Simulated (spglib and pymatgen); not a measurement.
Space group Cmc2₁ (No. 36); a = 10.2962 Å, b = 5.9257 Å, c = 5.5000 Å, α = β = γ = 90.00°

```tsv
atom	site	symmetry	x	y	z
Al	4a	m..	0.0000	0.3412	0.4892
In	8b	1	0.3381	0.3264	0.4871
N	8b	1	0.1509	0.1821	0.3856
N	4a	m..	0.0000	0.6314	0.3373
```

### Question
List the strongest reflections for Fe Kα radiation (λ = 1.93735 Å).

### Answer
Simulated powder pattern, Fe Kα, λ = 1.93735 Å (kinematic, ideal powder, no thermal factors, no anomalous dispersion; the 30 strongest lines at most, above 1 %, up to 2θ = 90°):

| 2θ (°) | I/Imax (%) | hkl |
|---|---|---|
| 21.69 | 17 | (200) |
| 21.74 | 9.9 | (110) |
| 29.91 | 40 | (111) |
| 38.07 | 35 | (310) |
| 38.17 | 23 | (020) |
| 41.25 | 49 | (002) |
| 43.51 | 100 | (311) |
| 43.60 | 44 | (021) |
| 44.21 | 8.4 | (400) |
| 47.08 | 6.7 | (202) |
| 47.10 | 4.2 | (112) |
| 49.20 | 6.9 | (221) |
| 57.38 | 16 | (312) |
| 57.45 | 12 | (022) |
| 59.91 | 4.6 | (130) |
| 62.06 | 6.4 | (402) |
| 63.84 | 5.8 | (421) |
| 68.25 | 4.4 | (113) |
| 68.73 | 13 | (600) |
| 68.92 | 26 | (330) |
| 75.34 | 5.0 | (132) |
| 76.77 | 28 | (313) |
| 76.83 | 13 | (023) |
| 81.43 | 4.9 | (620) |
| 83.42 | 13 | (602) |
| 83.60 | 26 | (332) |
| 85.01 | 14 | (621) |
| 85.25 | 9.1 | (041) |
| 89.02 | 3.9 | (711) |
| 89.58 | 4.6 | (004) |

Structure: Materials Project mp-1245824, relaxed with DFT. (spglib and pymatgen; tolerance 0.01 Å.)
